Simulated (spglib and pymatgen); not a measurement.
```yaml
crystal:
  lattice:
    - [4.47014, 2.58083, 5.63716]
    - [-4.47014, 2.58083, 5.63716]
    - [0.00000, -5.16167, 5.63716]
  atoms:
    - { symbol: Ca, position: [0.00000, 0.00000, 0.00000] }
    - { symbol: Ca, position: [0.20390, 0.20390, 0.20390] }
    - { symbol: Ca, position: [0.79610, 0.79610, 0.79610] }
    - { symbol: Ca, position: [0.66831, 0.39486, 0.15656] }
    - { symbol: Ca, position: [0.33169, 0.60514, 0.84344] }
    - { symbol: Ca, position: [0.15656, 0.66831, 0.39486] }
    - { symbol: Ca, position: [0.84344, 0.33169, 0.60514] }
    - { symbol: Ca, position: [0.39486, 0.15656, 0.66831] }
    - { symbol: Ca, position: [0.60514, 0.84344, 0.33169] }
    - { symbol: Pd, position: [0.84622, 0.04336, 0.41307] }
    - { symbol: Pd, position: [0.15378, 0.95664, 0.58693] }
    - { symbol: Pd, position: [0.41307, 0.84622, 0.04336] }
    - { symbol: Pd, position: [0.58693, 0.15378, 0.95664] }
    - { symbol: Pd, position: [0.04336, 0.41307, 0.84622] }
    - { symbol: Pd, position: [0.95664, 0.58693, 0.15378] }
```

What is the symmetry of this crystal? Give space group, standard cell and sites.

Trigonal, point group -3, Pearson symbol hR15; the primitive cell holds 15 atoms. Sites, in one of the equivalent choices of origin:

Space group R-3, hexagonal axes (No. 148); a = b = 8.9403 Å, c = 16.9115 Å, α = β = 90.00°, γ = 120.00°

| atom | site | symmetry | x | y | z |
|---|---|---|---|---|---|
| Ca | 3a | -3. | 0.0000 | 0.0000 | 0.0000 |
| Ca | 6c | 3. | 0.0000 | 0.0000 | 0.2039 |
| Ca | 18f | 1 | 0.0716 | 0.4166 | 0.2601 |
| Pd | 18f | 1 | 0.3122 | 0.0575 | 0.1009 |

The structure is the DFT-relaxed one (GGA, GGA+U or r2SCAN) of Materials Project entry mp-1104661. Analysis: spglib and pymatgen, 0.01 Å.
